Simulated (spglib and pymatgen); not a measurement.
```
CELL_PARAMETERS angstrom
     -2.11277     4.94677     6.15705
      2.11277    -4.94677     6.15705
      2.11277     4.94677    -6.15705
ATOMIC_POSITIONS crystal
  Dy 0.50000 0.50000 0.00000
  Dy 0.17058 0.17058 0.00000
  Dy 0.82942 0.82942 0.00000
  Ga 0.09208 0.37639 0.71569
  Ga 0.90792 0.62361 0.28431
  Ga 0.66070 0.37639 0.28431
  Ga 0.33930 0.62361 0.71569
  Ga 0.79647 0.16755 0.62892
  Ga 0.20353 0.83245 0.37108
  Ga 0.53863 0.16755 0.37108
  Ga 0.46137 0.83245 0.62892
  Rh 0.00000 0.50000 0.50000
  Rh 0.78156 0.00000 0.78156
  Rh 0.21844 0.00000 0.21844
```

Q: Give it as an XYZ file.

A: 
```xyz
14
Lattice="-2.1128 4.9468 6.1570 2.1128 -4.9468 6.1570 2.1128 4.9468 -6.1570" Properties=species:S:1:pos:R:3 pbc="T T T"
Dy     0.0000     0.0000     6.1570
Dy     0.0000     0.0000     2.1005
Dy     0.0000     0.0000    10.2136
Ga     2.1128     2.1339    -1.5221
Ga     0.0000     2.8128     7.6792
Ga     0.0000     2.8128     4.6349
Ga     2.1128     2.1339     1.5221
Ga     0.0000     6.2222     2.0632
Ga     2.1128    -1.2755     4.0938
Ga     0.0000     3.6713     2.0632
Ga     2.1128     1.2755     4.0938
Rh     2.1128     0.0000     0.0000
Rh     0.0000     7.7324     0.0000
Rh     0.0000     2.1611     0.0000
```

Structure: Materials Project mp-1104487, relaxed with DFT. (spglib and pymatgen; tolerance 0.01 Å.)
